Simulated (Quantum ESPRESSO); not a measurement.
**VOs: energy against a fixed spin moment**

Wanted: E(M) for VOs from a parallel start.

Main program and level: Quantum ESPRESSO 7.5; PBE; plane waves with GBRV 1.5 PBE potentials, no spin-orbit coupling.

### 1. The structure

The structure is cubic, space group Pm-3m (No. 221). The conventional cell has a = 3.017 Å, b = 3.017 Å, c = 3.017 Å, α = 90.00°, β = 90.00°, γ = 90.00°. V has 8 Os at 2.61 Å nearest. Nearest to Os lie 8 V at 2.61 Å. Farther neighbours are not listed.

The cell comes from Materials Project 2023-11-01, a database of computed structures, and need not be the stable phase.

### 2. No moment imposed

ASE passes magmoms on as starting_magnetization. pw.x reads values of 1 or more as Bohr magnetons; where all are smaller, it reads them as fractions of the valence charge.

pw.py reads:

```python
from ase import Atoms
from ase.calculators.espresso import Espresso, EspressoProfile

atoms = Atoms(['V', 'Os'],
    cell=[[3.01657359, 0.0, 0.0],
         [0.0, 3.01657359, 0.0],
         [0.0, 0.0, 3.01657359]],
    scaled_positions=[[0.0, 0.0, 0.0],
         [0.5, 0.5, 0.5]],
    pbc=True,
    magmoms=[1.5, 1.0])
input_data = {
    'control': {'calculation': 'scf', 'prefix': 'pwscf', 'outdir': './tmp', 'disk_io': 'nowf', 'tprnfor': True, 'tstress': True},
    'system': {'ecutwfc': 40.0, 'ecutrho': 280.0, 'nbnd': 23, 'occupations': 'smearing', 'smearing': 'mp', 'degauss': 0.00999582, 'nspin': 2},
    'electrons': {'conv_thr': 4e-09, 'electron_maxstep': 150, 'mixing_beta': 0.3, 'mixing_mode': 'TF'},
}
atoms.calc = Espresso(
    profile=EspressoProfile(command='mpirun -n 2 pw.x -nk 2', pseudo_dir='pseudo'),
    pseudopotentials={'Os': 'os_pbe_v1.2.uspp.F.UPF', 'V': 'v_pbe_v1.4.uspp.F.UPF'},
    input_data=input_data,
    kpts=(10, 10, 10),
    koffset=(0, 0, 0))
atoms.get_potential_energy()
energy = atoms.calc.results['free_energy']
print(f'free energy: {energy:.6f} eV')
print('site moments (muB):', atoms.get_magnetic_moments().round(3))
```

On the command line:

```sh
$ OMP_NUM_THREADS=1 python3 pw.py > pw.log
```

The log of the run:

```text
free energy: -4676.113765 eV
site moments (muB): [ 0.231 -0.024]

--- espresso.pwo ---
Program PWSCF v.7.5 starts

Warning: card &CELL ignored
Warning: card &FCP ignored
Warning: card &RISM ignored

     Message from routine setup:
     using ibrav=0 with symmetry is DISCOURAGED, use correct ibrav instead

     K-points division:     npool     =       2
     Subspace diagonalization in iterative solution of the eigenvalue problem:

     G-vector sticks info
     --------------------
     sticks:   dense  smooth     PW     G-vecs:    dense   smooth      PW
     Sum         725     421    137                14771     6355    1213

     Using Slab Decomposition

     bravais-lattice index     =            0
     lattice parameter (alat)  =       5.7005  a.u.
     unit-cell volume          =     185.2415 (a.u.)^3
     number of atoms/cell      =            2
     number of atomic types    =            2
     number of electrons       =        29.00
     number of Kohn-Sham states=           23
     kinetic-energy cutoff     =      40.0000  Ry
     charge density cutoff     =     280.0000  Ry
     scf convergence threshold =      4.0E-09
     mixing beta               =       0.3000
     number of iterations used =            8  TF        mixing
     Exchange-correlation= SLA  PW   PBE  PBE
                           (   1   4   3   4   0   0   0)

     celldm(1)=   5.700498  celldm(2)=   0.000000  celldm(3)=   0.000000
     celldm(4)=   0.000000  celldm(5)=   0.000000  celldm(6)=   0.000000

     crystal axes: (cart. coord. in units of alat)
               a(1) = (   1.000000   0.000000   0.000000 )
               a(2) = (   0.000000   1.000000   0.000000 )
               a(3) = (   0.000000   0.000000   1.000000 )

     reciprocal axes: (cart. coord. in units 2 pi/alat)
               b(1) = (  1.000000  0.000000  0.000000 )
               b(2) = (  0.000000  1.000000  0.000000 )
               b(3) = (  0.000000  0.000000  1.000000 )

     PseudoPot. # 1 for V  read from file:
     v_pbe_v1.4.uspp.F.UPF
     Pseudo is Ultrasoft + core correction, Zval = 13.0
     Generated by new atomic code, or converted to UPF format
     Using radial grid of  853 points,  6 beta functions with:
                l(1) =   0
                l(2) =   0
                l(3) =   1
                l(4) =   1
                l(5) =   2
                l(6) =   2
     Q(r) pseudized with  8 coefficients,  rinner =    1.100   1.100   1.100
                                                       1.100   1.100

     PseudoPot. # 2 for Os read from file:
     os_pbe_v1.2.uspp.F.UPF
     Pseudo is Ultrasoft + core correction, Zval = 16.0
     Generated by new atomic code, or converted to UPF format
     Using radial grid of  983 points,  8 beta functions with:
                l(1) =   0
                l(2) =   0
                l(3) =   1
                l(4) =   1
                l(5) =   2
                l(6) =   2
                l(7) =   3
                l(8) =   3
     Q(r) pseudized with  8 coefficients,  rinner =    1.150   1.150   1.150
                                                       1.150   1.150   1.150
                                                       1.150

     atomic species   valence    mass     pseudopotential
     V                13.00    50.94150     V ( 1.00)
     Os               16.00   190.23000     Os( 1.00)

     Starting magnetic structure
     atomic species   magnetization
     V               0.115
     Os              0.062

     48 Sym. Ops., with inversion, found

   Cartesian axes

     site n.     atom                  positions (alat units)
         1        V      tau(   1) = (   0.0000000   0.0000000   0.0000000  )
         2        Os     tau(   2) = (   0.5000000   0.5000000   0.5000000  )

     number of k points=    56  Methfessel-Paxton smearing, width (Ry)=  0.0100
                       cart. coord. in units 2pi/alat
        k(    1) = (   0.0000000   0.0000000   0.0000000), wk =   0.0010000
        k(    2) = (   0.0000000   0.0000000   0.1000000), wk =   0.0060000
        k(    3) = (   0.0000000   0.0000000   0.2000000), wk =   0.0060000
        k(    4) = (   0.0000000   0.0000000   0.3000000), wk =   0.0060000
        k(    5) = (   0.0000000   0.0000000   0.4000000), wk =   0.0060000
        [... 51 further k-points ...]

     Dense  grid:    14771 G-vectors     FFT dimensions: (  32,  32,  32)

     Smooth grid:     6355 G-vectors     FFT dimensions: (  24,  24,  24)

     Check: negative core charge=   -0.000002
     Generating pointlists ...
     new r_m :   0.3572 (alat units)  2.0364 (a.u.) for type    1
     new r_m :   0.3572 (alat units)  2.0364 (a.u.) for type    2

     Initial potential from superposition of free atoms

     starting charge      28.4987, renormalised to      29.0000

     negative rho (up, down):  6.344E-02 5.597E-02
     Starting wfcs are   23 randomized atomic wfcs

     Self-consistent Calculation

     iteration #  1     ecut=    40.00 Ry     beta= 0.30
     Davidson diagonalization with overlap
     ethr =  1.00E-02,  avg # of iterations =  3.4

     negative rho (up, down):  6.162E-02 5.676E-02

     total energy              =    -343.69114357 Ry
     estimated scf accuracy    <       0.53061562 Ry

     total magnetization       =     0.82 Bohr mag/cell
     absolute magnetization    =     0.82 Bohr mag/cell

     iteration #  2     ecut=    40.00 Ry     beta= 0.30
     Davidson diagonalization with overlap
     ethr =  1.83E-03,  avg # of iterations =  1.1

     negative rho (up, down):  6.067E-02 5.796E-02

     total energy              =    -343.69029975 Ry
     estimated scf accuracy    <       0.14510846 Ry

     total magnetization       =     0.81 Bohr mag/cell
     absolute magnetization    =     0.81 Bohr mag/cell

     iteration #  3     ecut=    40.00 Ry     beta= 0.30
     Davidson diagonalization with overlap
     ethr =  5.00E-04,  avg # of iterations =  2.1

     negative rho (up, down):  5.976E-02 5.982E-02

     total energy              =    -343.67842583 Ry
     estimated scf accuracy    <       0.04930888 Ry

     total magnetization       =     0.77 Bohr mag/cell
     absolute magnetization    =     0.79 Bohr mag/cell

     [... further iterations left out ...]

     iteration # 14     ecut=    40.00 Ry     beta= 0.30
     Davidson diagonalization with overlap
     ethr =  4.01E-09,  avg # of iterations =  2.1

     negative rho (up, down):  6.101E-02 6.052E-02

     total energy              =    -343.68805245 Ry
     estimated scf accuracy    <       0.00000038 Ry

     total magnetization       =     0.23 Bohr mag/cell
     absolute magnetization    =     0.29 Bohr mag/cell

     iteration # 15     ecut=    40.00 Ry     beta= 0.30
     Davidson diagonalization with overlap
     ethr =  1.30E-09,  avg # of iterations =  1.0

     negative rho (up, down):  6.100E-02 6.053E-02

     total energy              =    -343.68805246 Ry
     estimated scf accuracy    <       0.00000021 Ry

     total magnetization       =     0.23 Bohr mag/cell
     absolute magnetization    =     0.29 Bohr mag/cell

     iteration # 16     ecut=    40.00 Ry     beta= 0.30
     Davidson diagonalization with overlap
     ethr =  7.26E-10,  avg # of iterations =  1.4

     negative rho (up, down):  6.099E-02 6.054E-02

     total energy              =    -343.68805253 Ry
     estimated scf accuracy    <       0.00000002 Ry

     total magnetization       =     0.23 Bohr mag/cell
     absolute magnetization    =     0.29 Bohr mag/cell

     iteration # 17     ecut=    40.00 Ry     beta= 0.30
     Davidson diagonalization with overlap
     ethr =  7.35E-11,  avg # of iterations =  2.0

     negative rho (up, down):  6.099E-02 6.053E-02

     Magnetic moment per site  (integrated on atomic sphere of radius R)
     atom   1 (R=0.357)  charge= 11.3504  magn=  0.2307
     atom   2 (R=0.357)  charge= 13.3084  magn= -0.0245

     End of self-consistent calculation

     Number of k-points >= 100: set verbosity='high' to print the bands.

     the Fermi energy is    22.1643 ev

!    total energy              =    -343.68805259 Ry
     estimated scf accuracy    <          3.9E-09 Ry
     smearing contrib. (-TS)   =       0.00004582 Ry
     internal energy E=F+TS    =    -343.68809841 Ry

     The total energy is F=E-TS. E is the sum of the following terms:
     one-electron contribution =     -67.79975371 Ry
     hartree contribution      =      51.27186615 Ry
     xc contribution           =     -57.10366246 Ry
     ewald contribution        =    -270.05654838 Ry

     total magnetization       =     0.23 Bohr mag/cell
     absolute magnetization    =     0.28 Bohr mag/cell

     convergence has been achieved in  17 iterations

     negative rho (up, down):  6.099E-02 6.053E-02

     Forces acting on atoms (cartesian axes, Ry/au):

     atom    1 type  1   force =     0.00000000    0.00000000    0.00000000
     atom    2 type  2   force =     0.00000000    0.00000000    0.00000000

     Total force =     0.000000     Total SCF correction =     0.000000

     Computing stress (Cartesian axis) and pressure

     negative rho (up, down):  6.099E-02 6.053E-02
          total   stress  (Ry/bohr**3)                   (kbar)     P=        3.88
   0.00002638   0.00000000   0.00000000            3.88        0.00        0.00
   0.00000000   0.00002638   0.00000000            0.00        3.88        0.00
   0.00000000   0.00000000   0.00002638            0.00        0.00        3.88

=------------------------------------------------------------------------------=
   JOB DONE.
=------------------------------------------------------------------------------=
```

Elapsed: 28 s, on 2 MPI ranks of Arm Neoverse V2, shared host; peak memory 0.3 GiB; 55 s of CPU time.

Spin moment in the atom's sphere by atom:

```csv
atom,spin moment in the atom's sphere (μB)
V1,0.231
Os2,-0.025
```

Numbers from this step:

- smearing term TS: -6.23e-4 eV
- pressure: 0.388 GPa
- magnetization: 0.229 μB
- absolute magnetization: 0.285 μB
- final state: ferromagnetic

The typed signs were not kept.

### 3. Moment fixed at 0 μB

The two spin channels are filled to separate Fermi energies, so that the total moment meets the target. Half of the up one less the down one is the slope dE/dM.

pw.py: that of step 2 with these lines changed.

```diff
@@ -10,6 +10,6 @@
     pbc=True,
-    magmoms=[1.5, 1.0])
+    magmoms=[0.075, 0.05])
 input_data = {
     'control': {'calculation': 'scf', 'prefix': 'pwscf', 'outdir': './tmp', 'disk_io': 'nowf', 'tprnfor': True, 'tstress': True},
-    'system': {'ecutwfc': 40.0, 'ecutrho': 280.0, 'nbnd': 23, 'occupations': 'smearing', 'smearing': 'mp', 'degauss': 0.00999582, 'nspin': 2},
+    'system': {'ecutwfc': 40.0, 'ecutrho': 280.0, 'nbnd': 22, 'occupations': 'smearing', 'smearing': 'mp', 'degauss': 0.00999582, 'nspin': 2, 'tot_magnetization': 0.0},
     'electrons': {'conv_thr': 4e-09, 'electron_maxstep': 150, 'mixing_beta': 0.3, 'mixing_mode': 'TF'},
```

espresso.pwi reads:

```
&CONTROL
   calculation      = 'scf'
   tstress          = .true.
   tprnfor          = .true.
   outdir           = './tmp'
   prefix           = 'pwscf'
   disk_io          = 'nowf'
   pseudo_dir       = 'pseudo'
/
&SYSTEM
   nbnd             = 22
   tot_magnetization = 0.0
   ecutwfc          = 40.0
   ecutrho          = 280.0
   occupations      = 'smearing'
   degauss          = 0.00999582
   smearing         = 'mp'
   nspin            = 2
   starting_magnetization(1) = 0.075
   starting_magnetization(2) = 0.05
   ntyp             = 2
   nat              = 2
   ibrav            = 0
/
&ELECTRONS
   electron_maxstep = 150
   conv_thr         = 4e-09
   mixing_mode      = 'TF'
   mixing_beta      = 0.3
/
&IONS
/
&CELL
/
&FCP
/
&RISM
/
ATOMIC_SPECIES
V  50.9415 v_pbe_v1.4.uspp.F.UPF
Os  190.23 os_pbe_v1.2.uspp.F.UPF

K_POINTS automatic
10 10 10  0 0 0

CELL_PARAMETERS angstrom
3.01657359000000 0.00000000000000 0.00000000000000
0.00000000000000 3.01657359000000 0.00000000000000
0.00000000000000 0.00000000000000 3.01657359000000

ATOMIC_POSITIONS angstrom
V  0.0000000000 0.0000000000 0.0000000000  
Os  1.5082867950 1.5082867950 1.5082867950
```

On the command line:

```sh
$ OMP_NUM_THREADS=1 python3 pw.py > pw.log
```

The log of the run:

```text
     [... lines left out ...]
free energy: -4676.113116 eV
site moments (muB): [ 0. -0.]
--- espresso.pwo ---
Program PWSCF v.7.5 starts
     [... lines left out ...]
     number of atoms/cell      =            2
     [... lines left out ...]
     number of electrons       =        29.00 (up:  14.50, down:  14.50)
     number of Kohn-Sham states=           22
     kinetic-energy cutoff     =      40.0000  Ry
     charge density cutoff     =     280.0000  Ry
     scf convergence threshold =      4.0E-09
     [... lines left out ...]
     48 Sym. Ops., with inversion, found
     [... lines left out ...]
     number of k points=    56  Methfessel-Paxton smearing, width (Ry)=  0.0100
     [... lines left out ...]
     iteration # 12     ecut=    40.00 Ry     beta= 0.30
     [... lines left out ...]
     Magnetic moment per site  (integrated on atomic sphere of radius R)
     atom   1 (R=0.357)  charge= 11.3497  magn=  0.0000
     atom   2 (R=0.357)  charge= 13.3084  magn= -0.0000
     [... lines left out ...]
     the spin up/dw Fermi energies are    22.1799   22.1799 ev
!    total energy              =    -343.68800492 Ry
     estimated scf accuracy    <          3.2E-10 Ry
     smearing contrib. (-TS)   =       0.00007345 Ry
     [... lines left out ...]
     total magnetization       =    -0.00 Bohr mag/cell
     absolute magnetization    =     0.00 Bohr mag/cell
     convergence has been achieved in  12 iterations
     [... lines left out ...]
     Total force =     0.000000     Total SCF correction =     0.000000
     [... lines left out ...]
          total   stress  (Ry/bohr**3)                   (kbar)     P=        2.75
     [... lines left out ...]
```

The job ended after 19 s (2 MPI ranks; peak memory 0.28 GiB; 37 s of CPU time).

This step gave:

* magnetization: 0 μB
* absolute magnetization: 0 μB
* half the difference of the two Fermi energies: 0 meV
* largest moment: 0 μB

(Part 1 of 2 ends here.)

[Logs and program files are shortened in this print: banners, set-up blocks, solver, clock and traceback lines can be left out without a mark of their own.]

[Logs are printed without paths, hosts, clocks, repeated set-up lines and the standing remarks that a program may print on its own settings, such as how far it seeks lower states.]

[Hosts, paths, dates, database ids (printed as entryN), source tags and the programs' standing remarks are cut or masked in the printed files.]

[Where a cell is said to come from a database of computed structures, the database is the Materials Project.]
